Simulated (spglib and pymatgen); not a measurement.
# ZnP$_{2}$ structure problem

```cif
data_P16Zn8
_chemical_formula_sum 'Zn8 P16'
_space_group_name_H-M_alt 'P21/c'
_space_group_IT_number 14
_space_group_name_Hall '-P 2ybc'
_cell_length_a 8.80758
_cell_length_b 7.25615
_cell_length_c 7.52722
_cell_angle_alpha 90.000
_cell_angle_beta 102.361
_cell_angle_gamma 90.000
loop_
_atom_site_label
_atom_site_type_symbol
_atom_site_symmetry_multiplicity
_atom_site_Wyckoff_symbol
_atom_site_fract_x
_atom_site_fract_y
_atom_site_fract_z
_atom_site_occupancy
Zn1 Zn 4 e 0.39212 0.09480 0.22464 1
Zn2 Zn 4 e 0.08189 0.74684 0.39445 1
P1 P 4 e 0.07707 0.25617 0.39501 1
P2 P 4 e 0.24199 0.48408 0.42783 1
P3 P 4 e 0.37518 0.42648 0.21672 1
P4 P 4 e 0.23494 0.01941 0.44101 1
```

Q: Compute the powder pattern for Cu Kα radiation (λ = 1.54184 Å).

A: Simulated powder pattern, Cu Kα, λ = 1.54184 Å (kinematic, ideal powder, no thermal factors, no anomalous dispersion; the 30 strongest lines at most, above 1 %, up to 2θ = 90°):

```csv
2θ (°),I/Imax (%),hkl
15.98,14,(110)
24.05,68,(210)
26.67,100,(120)
27.19,36,(-1 1 2)+(012)
27.41,11,(021)
28.36,85,(-2 0 2)
28.37,85,(102)
32.28,49,(220)
35.33,12,(-3 0 2)
35.35,11,(202)
37.51,12,(-3 1 2)
37.53,13,(212)
38.67,29,(130)
43.49,26,(-3 2 2)
43.50,26,(222)
47.40,15,(-2 3 2)
47.41,15,(132)
48.37,45,(-1 0 4)
49.29,14,(330)
51.01,38,(-4 2 2)
51.03,38,(322)
51.48,21,(140)
52.22,11,(-3 3 2)
52.23,11,(232)
53.77,19,(-5 0 2)
53.79,19,(402)
56.08,11,(-2 2 4)
56.09,12,(024)
56.57,22,(-1 4 2)+(042)
59.45,14,(520)
```

Structure: Materials Project mp-1392, relaxed with DFT. (spglib and pymatgen; tolerance 0.01 Å.)
